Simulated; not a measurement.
# Worked example: self-consistent single point of SnBi3 (P1, 4 atoms in the cell) in the unnamed code

Level of theory: LDA (PW92), default PAW files made with PBE (plane waves; the unnamed code).

Input:

Input for the unnamed code:
```yaml
crystal:
  lattice:
    - [-2.223265, 2.223265, 4.952198]
    - [2.223265, -2.223265, 4.952198]
    - [2.223265, 2.223265, -4.952198]
  atoms:
    - { symbol: Bi, position_ang: [0.012448, 0.015272, 4.943794] }
    - { symbol: Bi, position_ang: [0.088072, 2.107513, 2.456122] }
    - { symbol: Bi, position_ang: [2.187382, 0.092088, 2.477406] }
    - { symbol: Sn, position_ang: [-0.064637, 0.008393, 0.027074] }
basis:
  ecutwfc: 420.0
kpoints:
  mp_grid: { grid: [6, 6, 7] }
hamiltonian:
  xc: lda
  pseudopotentials: { kind: paw }
scf:
  occupations: { method: fermi_dirac, width: 0.1 }
output:
  forces: true
  eigenvalues: true
  stress: true
```

Output, abridged:

```
WARN dft: RAYON_NUM_THREADS=1 ignored (pool sized by the plan → 1); use --threads N
Pseudopotentials: kind: paw
Pseudopotential: Bi, paw, valence charge 15
Pseudopotential: Sn, paw, valence charge 14
Crystal: 4 atoms, lattice volume = 97.913 Å³
Basis set: ecut = 420 eV, 1945 PW (Γ)
Bands: 36, of which v1, the nominal top of the filled ones, is band 30 counted from 1 (29 counted from 0)
Symmetry: 1 space group operations
Space group: P1 (ITA 1), of the structure as read, at distance tolerance 4.6e-5 Å
k-points: 128 of 252 (time reversal used)
PAW frozen core: Bi, regenerated for the run's functional, and the local potential with it
PAW frozen core: Sn, regenerated for the run's functional, and the local potential with it
Initial density: superposition of atomic densities (neutral atoms: chi_scale 0, normalization atom), corrected by the library's trained network
Initial wavefunctions: pseudopotential atomic-orbital guess
Eigensolver: davidson
Functional: x = slater, c = lda
SCF iter   1: F=—  HF=-42135.845320 eV  |F-HF|=—  |Δ(HF+E_count)|=         —  Δρ=5.25e-3  dr2=1.45e-2  ethr=1.77e-3  ⟨swp⟩=7.2  Hψ=19325  notcnv=0
all-band conjugate gradients solve this SCF's bands
preconditioner: auto → Kerker (q_TF=auto, 2.507 Å⁻¹)
SCF iter   2: F=—  HF=-42135.843328 eV  |F-HF|=—  |Δ(HF+E_count)|=   1.99e-3  Δρ=2.74e-3  dr2=4.64e-3  ethr=2.46e-5  ⟨swp⟩=2.3  Hψ=7969  notcnv=0
SCF iter   3: F=—  HF=-42135.842002 eV  |F-HF|=—  |Δ(HF+E_count)|=   1.33e-3  Δρ=4.44e-4  dr2=2.76e-4  ethr=7.86e-6  ⟨swp⟩=2.5  Hψ=7294  notcnv=0
SCF iter   4: F=—  HF=-42135.841929 eV  |F-HF|=—  |Δ(HF+E_count)|=   7.31e-5  Δρ=1.12e-4  dr2=1.97e-5  ethr=4.68e-7  ⟨swp⟩=2.2  Hψ=5813  notcnv=0
SCF iter   5: F=—  HF=-42135.841921 eV  |F-HF|=—  |Δ(HF+E_count)|=   8.15e-6  Δρ=2.56e-5  dr2=9.21e-7  ethr=3.33e-8  ⟨swp⟩=2.0  Hψ=6465  notcnv=0
SCF iter   6: F=-42135.841920 eV  HF=-42135.841920 eV  |F-HF|=3.60e-8  |Δ(HF+E_count)|=   2.32e-7  Δρ=7.21e-6  dr2=7.47e-8  ethr=1.69e-10  ⟨swp⟩=7.5  Hψ=23194  notcnv=0
SCF 1 converged in 6 iterations: F = -42135.841920 eV  dr2 = 7.47e-8
SCF converged after 6 iterations
Free energy (F): -42135.841920 eV
Harris-Foulkes:  -42135.841920 eV  (|F-HF|=3.60e-8)
Internal energy: -42135.765532 eV  (E = F + TS)
E sigma→0 (E₀):  -42135.803726 eV
Entropy (-TS):   -0.076389 eV (-19.097 meV/atom)
Fermi energy:    14.948576 eV
--- Per-component energies (eV) ---
  E_band       = -143.686905
  E_kinetic    = 1112.900288
  E_local      = -4442.038304  (includes V_loc(G=0)·N_el)
  E_nonlocal   = 1663.628139
  E_hartree    = 1641.931757
  E_xc         = -840.211942
  E_vxc        = -544.788186  (∫ρ·V_xc dr)
  E_paw        = -35050.588350  (= ΣΔE_a)
  E_vpaw       = -1217.255177  (= ΣTr[D̂ρ^β])
  E_aug_tail   = -0.001571  (compensation charges beyond the density's cutoff)
  E_ewald      = -6221.795793
  E_core_change = 0.410244  (= ΣΔE_core)
  E_smearing   = -0.076389  (= −TS)
  E_closure    = 0.000000  (closes the sum)
  Σ components = -42135.841920   (vs F -42135.841920, Δ=0.00e0)
--- Forces (eV/Å), atoms counted from 1 ---
  atom   1  Bi    -0.24279220    -0.03722064    -0.05867494
  atom   2  Bi    -0.58812186     0.96525909     0.07595068
  atom   3  Bi     0.57539490    -0.94461620     0.07323052
  atom   4  Sn     0.25551710     0.01657868    -0.09050185
  max |Σ_I F_I| component: 4.42e-6 eV/Å
--- Stress (GPa, compression-positive) ---
       16.490179      -1.406087       0.620357
       -1.406086      16.058286       0.471272
        0.620357       0.471272      14.327738
  P = ⅓ Tr σ = 15.6254 GPa (156.254 kbar)
  The stress holds the Pulay correction. Without it, at fixed plane waves, as pw.x and ABINIT print it: P = 15.5856 GPa
--- Band table (eV; the first three rows and the last of 128) ---
  k-point 0: bands = ["-8.5219", "-8.3166", "-8.3083", "-8.2422", "-8.2117", "-8.2080", "-8.1892", "-8.1270", "-8.1062", "-8.1051", "-8.0331", "-8.0023", "-7.9982", "-7.9903", "-7.8343", "-6.6203", "-6.6081", "-6.6070", "-6.5878", "-6.5612", [...]
  k-point 1: bands = ["-8.4875", "-8.3029", "-8.2717", "-8.2529", "-8.2083", "-8.1962", "-8.1758", "-8.1150", "-8.0997", "-8.0929", "-8.0617", "-8.0238", "-8.0205", "-7.9943", "-7.8747", "-6.6203", "-6.6110", "-6.6087", "-6.5884", "-6.5775", [...]
  k-point 2: bands = ["-8.4345", "-8.3014", "-8.2536", "-8.2144", "-8.1965", "-8.1820", "-8.1475", "-8.1423", "-8.0973", "-8.0831", "-8.0702", "-8.0576", "-8.0425", "-8.0261", "-7.9109", "-6.6199", "-6.6166", "-6.6099", "-6.5957", "-6.5860", [...]
  k-point 127: bands = ["-8.5057", "-8.3705", "-8.3417", "-8.3255", "-8.2734", "-8.1785", "-8.1341", "-8.1045", "-8.0751", "-8.0671", "-8.0180", "-8.0025", "-7.9867", "-7.9590", "-7.8457", "-6.6148", "-6.6025", "-6.6004", "-6.5853", "-6.5666", [...]
```

The run converged in 6 iterations.

The starting cell was generated: these elements placed on a structure prototype, without a prior relaxation; it need not be a known phase or ordering of this composition. Its atoms were displaced at random. Spin-orbit coupling is off. With a pressure of about 16 GPa the cell is away from its equilibrium volume at this level. Forces in this geometry exceed 1 eV/Å. The unnamed code's pressure includes its estimate of the finite-basis (Pulay) stress.

Cost on one core of a shared machine: roughly 40 s.
